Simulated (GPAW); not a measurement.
# 1T-HfSTe monolayer in an electric field

Aim: the dipole that a field along the normal induces in 1T-HfSTe monolayer.

Calculated with GPAW 26.7.0; GPAW, PAW setups; layer in a repeated cell with vacuum, relaxation of atoms and in-plane cell, in the first sound run; inputs show where later runs differ.

### 1. Set-up

The cell holds 3 atoms: 1 Te, 1 Hf and 1 S. Its edges and angles: a = 3.805 Å, b = 3.805 Å, c = 21.479 Å, α = 90.0°, β = 90.0°, γ = 120.0°. Vacuum lies along c.

### 2. Relaxation

Forces are removed first; all later runs use this geometry.

Input file run.py:

```python
import json
import numpy as np
from ase import Atoms
from ase.filters import FrechetCellFilter
from ase.optimize import BFGS
from gpaw import GPAW, PW

slab = Atoms(
    ['Te', 'Hf', 'S'],
    positions=[
        [1.90250, 1.09841, 9.00000],
        [0.00000, 0.00000, 11.00614],
        [-0.00000, 2.19682, 12.47924]],
    cell=[[3.805, 0.0, 0.0], [-1.9025, 3.29523, 0.0], [0.0, 0.0, 21.4792]],
    pbc=[True, True, True])

slab.calc = GPAW(mode=PW(600), xc='PBE', kpts={'size': (9, 9, 1), 'gamma': True},
                 occupations={'name': 'fermi-dirac', 'width': 0.05}, nbands='160%',
                 convergence={'density': 1e-05}, maxiter=200,
                 symmetry={'tolerance': 1e-3}, txt='slab.txt')
result = {}
# The in-plane cell is free; stress needs a cell that repeats along all three vectors
path = []
opt = BFGS(FrechetCellFilter(slab, mask=[1, 1, 0, 0, 0, 1]), maxstep=0.2)
opt.attach(lambda: path.append((slab.get_potential_energy(), slab.positions.tolist(), slab.get_forces().tolist())))
result['relaxed'] = bool(opt.run(fmax=0.02, steps=45))
result['path'] = path
result['cell'] = slab.cell.tolist()
print('in-plane lattice', slab.cell.cellpar().round(4)[[0, 1, 5]])
energy = slab.get_potential_energy()
fermi = slab.calc.get_fermi_level()
v = slab.calc.get_electrostatic_potential().mean((0, 1)) - fermi
n = slab.calc.get_pseudo_density().mean((0, 1))
L = slab.cell[2, 2]
z = np.arange(len(v)) * L / len(v)
low, high = slab.positions[:, 2].min(), slab.positions[:, 2].max()
below, above = np.interp([low - 6.8, high + 6.8], z, v)
slopes = [np.interp(x, z, np.gradient(v, z)) for x in (low - 6.8, high + 6.8)]
eps = np.array([[slab.calc.get_eigenvalues(k, s) for k in range(len(slab.calc.get_ibz_k_points()))]
                for s in range(slab.calc.get_number_of_spins())]) - fermi
top, bottom = eps[eps < 0].max(), eps[eps > 0].min()
dipole = slab.get_dipole_moment()[2]
print(f'energy {energy:.4f} eV, Fermi level {fermi:.4f} eV, dipole {dipole:.5f} e A')
print(f'potential 6.8 A off the faces, from the Fermi level: lower {below:.4f} eV, upper {above:.4f} eV')
print(f'slope of the potential there: lower {slopes[0]:.5f}, upper {slopes[1]:.5f} eV/A')
print(f'nearest levels on the mesh: {top:.4f} and {bottom:.4f} eV')
print('magnetic moment', round(slab.get_magnetic_moment(), 3))
result.update(energy=energy, fermi=fermi, dipole=dipole, below=below, above=above, slopes=slopes, edges=[top, bottom],
              z=z.tolist(), v=v.tolist(), n=n.tolist(), positions=slab.positions.tolist(),
              forces=slab.get_forces(apply_constraint=False).tolist(), moments=slab.get_magnetic_moments().tolist())
json.dump(result, open('result.json', 'w'))
```

Started as:

```
OMP_NUM_THREADS=1 OPENBLAS_NUM_THREADS=1 python run.py
```

The log of the run:

```text
Step          Energy          fmax
BFGS:    0      -18.213233        1.484345
BFGS:    1      -18.271241        1.228533
BFGS:    2      -18.381699        0.331496
BFGS:    3      -18.386393        0.218188
BFGS:    4      -18.390059        0.173499
BFGS:    5      -18.396190        0.201155
BFGS:    6      -18.398544        0.214849
BFGS:    7      -18.400484        0.140809
BFGS:    8      -18.401215        0.055587
BFGS:    9      -18.401390        0.014643
in-plane lattice [  3.8006   3.8006 120.    ]
energy -18.3982 eV, Fermi level -1.3456 eV, dipole -0.01023 e A
potential 6.8 A off the faces, from the Fermi level: lower 4.6671 eV, upper 4.6981 eV
slope of the potential there: lower -0.00656, upper -0.00668 eV/A
nearest levels on the mesh: -0.3908 and 0.0525 eV
magnetic moment 0.0
```

Elapsed: 8.3 min, on 1 thread of Arm Neoverse V1, shared host; peak memory 0.4 GiB.

This step gave:

| Item | Value |
| --- | --- |
| dipole along the normal | -0.01023 e·Å |
| levels nearest the Fermi level on the mesh | -0.3908, 0.05250 eV from the Fermi level |

Electrostatic potential energy of an electron (without an applied field's), less the Fermi level, planar mean against z:

| z (Å) | electrostatic potential energy of an electron (without an applied field's), less the Fermi level, planar mean (eV) |
| --- | --- |
| 0 | 4.68 |
| 1 | 4.68 |
| 2 | 4.67 |
| 3 | 4.66 |
| 4 | 4.66 |
| 5 | 4.65 |
| 6 | 4.64 |
| 7 | 4.50 |
| 8 | 2.28 |
| 9 | -16.2 |
| 10 | -3.77 |
| 11 | -16.4 |
| 12 | -10.3 |
| 13 | 0.205 |
| 14 | 4.54 |
| 15 | 4.72 |
| 16 | 4.72 |
| 17 | 4.71 |
| 18 | 4.71 |
| 19 | 4.70 |
| 20 | 4.69 |
| 21 | 4.69 |

The pseudo valence density, planar mean by z:

| z (Å) | pseudo valence density, planar mean (e/Å³) |
| --- | --- |
| 5 | 2.1e-5 |
| 6 | 3.6e-4 |
| 7 | 0.00630 |
| 8 | 0.0979 |
| 9 | 0.132 |
| 10 | 0.287 |
| 11 | 0.848 |
| 12 | 0.408 |
| 13 | 0.199 |
| 14 | 0.0113 |
| 15 | 4.7e-4 |
| 16 | 2.1e-5 |

The relaxation lowered the energy of the cell by 0.189 eV (energies extrapolated to zero smearing; the optimiser's log prints free energies). The largest force left on a free atom is 0.015 eV/Å.

### 3. The slab's potential

With the geometry fixed, the planar mean of the potential gives the vacuum level on each side.

This step: GPAW, PAW setups; slab in vacuum (GPAW 26.7.0).

The cell differs from the one that the last finished run ended in (c 21.479 → 21.203 Å).

run.py: that of step 2 with these lines changed.

```diff
@@ -3,4 +3,2 @@
 from ase import Atoms
-from ase.filters import FrechetCellFilter
-from ase.optimize import BFGS
 from gpaw import GPAW, PW
@@ -10,21 +8,14 @@
     positions=[
-        [1.90250, 1.09841, 9.00000],
-        [0.00000, 0.00000, 11.00614],
-        [-0.00000, 2.19682, 12.47924]],
-    cell=[[3.805, 0.0, 0.0], [-1.9025, 3.29523, 0.0], [0.0, 0.0, 21.4792]],
-    pbc=[True, True, True])
+        [1.90029, 1.09713, 9.00000],
+        [-0.00000, -0.00000, 10.90395],
+        [-0.00000, 2.19427, 12.20298]],
+    cell=[[3.80058, 0.0, 0.0], [-1.90029, 3.2914, 0.0], [0.0, 0.0, 21.203]],
+    pbc=[True, True, False])
 
-slab.calc = GPAW(mode=PW(600), xc='PBE', kpts={'size': (9, 9, 1), 'gamma': True},
+slab.calc = GPAW(mode=PW(400), xc='PBE', kpts={'size': (9, 9, 1), 'gamma': True},
                  occupations={'name': 'fermi-dirac', 'width': 0.05}, nbands='160%',
                  convergence={'density': 1e-05}, maxiter=200,
+                 poissonsolver={'dipolelayer': 'xy'},
                  symmetry={'tolerance': 1e-3}, txt='slab.txt')
 result = {}
-# The in-plane cell is free; stress needs a cell that repeats along all three vectors
-path = []
-opt = BFGS(FrechetCellFilter(slab, mask=[1, 1, 0, 0, 0, 1]), maxstep=0.2)
-opt.attach(lambda: path.append((slab.get_potential_energy(), slab.positions.tolist(), slab.get_forces().tolist())))
-result['relaxed'] = bool(opt.run(fmax=0.02, steps=45))
-result['path'] = path
-result['cell'] = slab.cell.tolist()
-print('in-plane lattice', slab.cell.cellpar().round(4)[[0, 1, 5]])
 energy = slab.get_potential_energy()
```

The log of the run:

```text
energy -18.3742 eV, Fermi level -1.3026 eV, dipole -0.00788 e A
potential 6.8 A off the faces, from the Fermi level: lower 4.6295 eV, upper 4.7378 eV
slope of the potential there: lower 0.00005, upper -0.00006 eV/A
nearest levels on the mesh: -0.3912 and 0.0526 eV
magnetic moment 0.0
```

Elapsed: 33 s, on 1 thread; peak memory 0.21 GiB.

This step gave:

```
dipole along the normal                    : -0.007877 e·Å
levels nearest the Fermi level on the mesh : -0.3912, 0.05256 eV from the Fermi level
upper work function                        : 4.738 eV
lower work function                        : 4.630 eV
```

Electrostatic potential energy of an electron (without an applied field's), less the Fermi level, planar mean against z:

| z (Å) | electrostatic potential energy of an electron (without an applied field's), less the Fermi level, planar mean (eV) |
| --- | --- |
| 0.0 | 4.68 |
| 0.5 | 4.63 |
| 1.0 | 4.63 |
| 1.5 | 4.63 |
| 2.0 | 4.63 |
| 2.5 | 4.63 |
| 3.0 | 4.63 |
| 3.5 | 4.63 |
| 4.0 | 4.63 |
| 4.5 | 4.63 |
| 5.0 | 4.63 |
| 5.5 | 4.63 |
| 6.0 | 4.62 |
| 6.5 | 4.58 |
| 7.0 | 4.43 |
| 7.5 | 3.80 |
| 8.0 | 1.30 |
| 8.5 | -7.22 |
| 9.0 | -17.2 |
| 9.5 | -8.48 |
| 10.0 | -3.82 |
| 10.5 | -10.7 |
| 11.0 | -16.1 |
| 11.5 | -9.22 |
| 12.0 | -12.3 |
| 12.5 | -7.68 |
| 13.0 | 1.64 |
| 13.5 | 4.09 |
| 14.0 | 4.60 |
| 14.5 | 4.71 |
| 15.0 | 4.73 |
| 15.5 | 4.74 |
| 16.0 | 4.74 |
| 16.5 | 4.74 |
| 17.0 | 4.74 |
| 17.5 | 4.74 |
| 18.0 | 4.74 |
| 18.5 | 4.74 |
| 19.0 | 4.74 |
| 19.5 | 4.74 |
| 20.0 | 4.74 |
| 20.5 | 4.74 |
| 21.0 | 4.71 |

Pseudo valence density, planar mean against z:

z (Å), pseudo valence density, planar mean (e/Å³) and a bar from the least value:
```
     0.00      0.000 
     0.65      0.000 
     1.08      0.000 
     1.73      0.000 
     2.16      0.000 
     2.81      0.000 
     3.46      0.000 
     3.89      0.000 
     4.54      0.000 
     5.19      0.000 
     5.63      0.000 
     6.27      0.001 
     6.71      0.004 
     7.36      0.024 #
     8.01      0.132 #####
     8.44      0.259 #########
     9.09      0.118 ####
     9.74      0.304 ###########
    10.17      0.304 ###########
    10.82      0.826 ##############################
    11.25      0.638 #######################
    11.90      0.404 ###############
    12.55      0.310 ###########
    12.98      0.157 ######
    13.63      0.024 #
    14.28      0.003 
    14.71      0.001 
    15.36      0.000 
    15.79      0.000 
    16.44      0.000 
    17.09      0.000 
    17.52      0.000 
    18.17      0.000 
    18.82      0.000 
    19.26      0.000 
    19.90      0.000 
    20.34      0.000 
    20.99      0.000
```

The potential is flat to 5.5e-5 eV/Å where it is read, so the vacuum is wide enough.

### 4. In a field

A uniform field along the normal polarises the slab; the atoms stay fixed, so this is the electronic response alone.

run.py: that of step 3 with these lines changed.

```diff
@@ -4,2 +4,3 @@
 from gpaw import GPAW, PW
+from gpaw.external import ConstantElectricField
 
@@ -18,2 +19,3 @@
                  poissonsolver={'dipolelayer': 'xy'},
+                 external=ConstantElectricField(-0.2, [0, 0, 1]),
                  symmetry={'tolerance': 1e-3}, txt='slab.txt')
```

The log of the run:

```text
energy -18.3832 eV, Fermi level -1.2844 eV, dipole -0.08140 e A
potential 6.8 A off the faces, from the Fermi level: lower 4.0676 eV, upper 5.2451 eV
slope of the potential there: lower 0.00005, upper -0.00006 eV/A
nearest levels on the mesh: -0.3781 and 0.0505 eV
magnetic moment 0.0
```

The job ended after 2 min (1 thread; peak memory 0.3 GiB).

Numbers from this step:

- dipole along the normal: -0.08140 e·Å
- levels nearest the Fermi level on the mesh: -0.3781, 0.05049 eV from the Fermi level
- potential below the slab, the applied field's own ramp left out: 4.068 eV from the Fermi level
- potential above the slab, the applied field's own ramp left out: 5.245 eV from the Fermi level

The electrostatic potential energy of an electron (without an applied field's), less the Fermi level, planar mean by z:

z (Å), electrostatic potential energy of an electron (without an applied field's), less the Fermi level, planar mean (eV) and a bar from the least value:
```
      0.0        4.7 #############################
      0.5        4.1 ############################
      1.0        4.1 ############################
      1.5        4.1 ############################
      2.0        4.1 ############################
      2.5        4.1 ############################
      3.0        4.1 ############################
      3.5        4.1 ############################
      4.0        4.1 ############################
      4.5        4.1 ############################
      5.0        4.1 ############################
      5.5        4.1 ############################
      6.0        4.1 ############################
      6.5        4.0 ############################
      7.0        3.9 ############################
      7.5        3.3 ###########################
      8.0        0.8 ########################
      8.5       -7.6 #############
      9.0      -17.5 
      9.5       -8.7 ############
     10.0       -3.9 ##################
     10.5      -10.7 #########
     11.0      -16.0 ##
     11.5       -9.0 ###########
     12.0      -12.1 #######
     12.5       -7.3 #############
     13.0        2.1 ##########################
     13.5        4.6 #############################
     14.0        5.1 ##############################
     14.5        5.2 ##############################
     15.0        5.2 ##############################
     15.5        5.2 ##############################
     16.0        5.2 ##############################
     16.5        5.2 ##############################
     17.0        5.2 ##############################
     17.5        5.2 ##############################
     18.0        5.2 ##############################
     18.5        5.2 ##############################
     19.0        5.2 ##############################
     19.5        5.2 ##############################
     20.0        5.2 ##############################
     20.5        5.2 ##############################
     21.0        5.0 ##############################
```

The dipole is now -0.0814 e Å, against -0.0079 in the run without a field.

### 5. Field on

run.py: that of step 4 with these lines changed.

```diff
@@ -19,3 +19,3 @@
                  poissonsolver={'dipolelayer': 'xy'},
-                 external=ConstantElectricField(-0.2, [0, 0, 1]),
+                 external=ConstantElectricField(-0.1, [0, 0, 1]),
                  symmetry={'tolerance': 1e-3}, txt='slab.txt')
```

The log of the run:

```text
energy -18.3768 eV, Fermi level -1.2930 eV, dipole -0.04446 e A
potential 6.8 A off the faces, from the Fermi level: lower 4.3478 eV, upper 4.9909 eV
slope of the potential there: lower 0.00005, upper -0.00006 eV/A
nearest levels on the mesh: -0.3847 and 0.0515 eV
magnetic moment 0.0
```

Wall time 1.8 min (1 thread); peak memory 0.31 GiB.

This step gave:

- dipole along the normal: -0.04446 e·Å
- levels nearest the Fermi level on the mesh: -0.3847, 0.05148 eV from the Fermi level
- potential below the slab, the applied field's own ramp left out: 4.348 eV from the Fermi level
- potential above the slab, the applied field's own ramp left out: 4.991 eV from the Fermi level

Electrostatic potential energy of an electron (without an applied field's), less the Fermi level, planar mean against z:

z (Å), electrostatic potential energy of an electron (without an applied field's), less the Fermi level, planar mean (eV) and a bar from the least value:
```
      0.0        4.7 ##############################
      0.5        4.3 #############################
      1.0        4.3 #############################
      1.5        4.3 #############################
      2.0        4.3 #############################
      2.5        4.3 #############################
      3.0        4.3 #############################
      3.5        4.3 #############################
      4.0        4.3 #############################
      4.5        4.3 #############################
      5.0        4.3 #############################
      5.5        4.3 #############################
      6.0        4.3 #############################
      6.5        4.3 #############################
      7.0        4.2 #############################
      7.5        3.5 ############################
      8.0        1.1 #########################
      8.5       -7.4 #############
      9.0      -17.4 
      9.5       -8.6 ############
     10.0       -3.9 ##################
     10.5      -10.7 #########
     11.0      -16.0 ##
     11.5       -9.1 ###########
     12.0      -12.2 #######
     12.5       -7.5 #############
     13.0        1.9 ##########################
     13.5        4.3 #############################
     14.0        4.9 ##############################
     14.5        5.0 ##############################
     15.0        5.0 ##############################
     15.5        5.0 ##############################
     16.0        5.0 ##############################
     16.5        5.0 ##############################
     17.0        5.0 ##############################
     17.5        5.0 ##############################
     18.0        5.0 ##############################
     18.5        5.0 ##############################
     19.0        5.0 ##############################
     19.5        5.0 ##############################
     20.0        5.0 ##############################
     20.5        5.0 ##############################
     21.0        4.9 ##############################
```

The dipole is now -0.0445 e Å, against -0.0079 in the run without a field.

### 6. Field on

run.py: that of step 5 with these lines changed.

```diff
@@ -19,3 +19,3 @@
                  poissonsolver={'dipolelayer': 'xy'},
-                 external=ConstantElectricField(-0.1, [0, 0, 1]),
+                 external=ConstantElectricField(-0.05, [0, 0, 1]),
                  symmetry={'tolerance': 1e-3}, txt='slab.txt')
```

The log of the run:

```text
energy -18.3751 eV, Fermi level -1.2977 eV, dipole -0.02597 e A
potential 6.8 A off the faces, from the Fermi level: lower 4.4885 eV, upper 4.8642 eV
slope of the potential there: lower 0.00005, upper -0.00006 eV/A
nearest levels on the mesh: -0.3880 and 0.0520 eV
magnetic moment 0.0
```

The job ended after 1.8 min (1 thread; peak memory 0.3 GiB).

### 7. In a field

run.py: that of step 6 with these lines changed.

```diff
@@ -19,3 +19,3 @@
                  poissonsolver={'dipolelayer': 'xy'},
-                 external=ConstantElectricField(-0.05, [0, 0, 1]),
+                 external=ConstantElectricField(0.05, [0, 0, 1]),
                  symmetry={'tolerance': 1e-3}, txt='slab.txt')
```

The log of the run:

```text
energy -18.3743 eV, Fermi level -1.3077 eV, dipole 0.01101 e A
potential 6.8 A off the faces, from the Fermi level: lower 4.7710 eV, upper 4.6117 eV
slope of the potential there: lower 0.00005, upper -0.00006 eV/A
nearest levels on the mesh: -0.3944 and 0.0531 eV
magnetic moment 0.0
```

Run time: 1.8 min. Hardware: 1 thread; peak memory 0.3 GiB.

[end of part 1 of 2]

[Logs are printed without paths, hosts, clocks, repeated set-up lines and the standing remarks that a program may print on its own settings, such as how far it seeks lower states.]

[Hosts, paths, dates, database ids (printed as entryN), source tags and the programs' standing remarks are cut or masked in the printed files.]
